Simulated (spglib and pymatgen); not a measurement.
Space group Pa-3 (No. 205); a = b = c = 6.0503 Å, α = β = γ = 90.00°

```json
[
 {"atom": "Rh", "site": "4a", "symmetry": ".-3.", "x": "0.0000", "y": "0.0000", "z": "0.0000"},
 {"atom": "Se", "site": "8c", "symmetry": ".3.", "x": "0.3773", "y": "0.3773", "z": "0.3773"}
]
```

**Question.** Describe the stacking of atomic layers parallel to (111) and the surface mesh of an ideal cut.

**Answer.** Surface mesh 8.556 Å × 8.556 Å, angle 120.0°, area 63.40 Å². The stacking repeats (up to a lateral shift) every 3.493 Å. Layers (atoms within 0.1 Å grouped), per mesh:

```json
[
 {"layer": "1", "height (Å)": "0.00", "atoms": "Se3", "gap to next (Å)": "0.86"},
 {"layer": "2", "height (Å)": "0.86", "atoms": "Se3", "gap to next (Å)": "0.86"},
 {"layer": "3", "height (Å)": "1.71", "atoms": "Se", "gap to next (Å)": "0.46"},
 {"layer": "4", "height (Å)": "2.18", "atoms": "Rh4", "gap to next (Å)": "0.46"},
 {"layer": "5", "height (Å)": "2.64", "atoms": "Se", "gap to next (Å)": "0.86"}
]
```

Structure: Materials Project mp-983, relaxed with DFT. (spglib and pymatgen; tolerance 0.01 Å.)
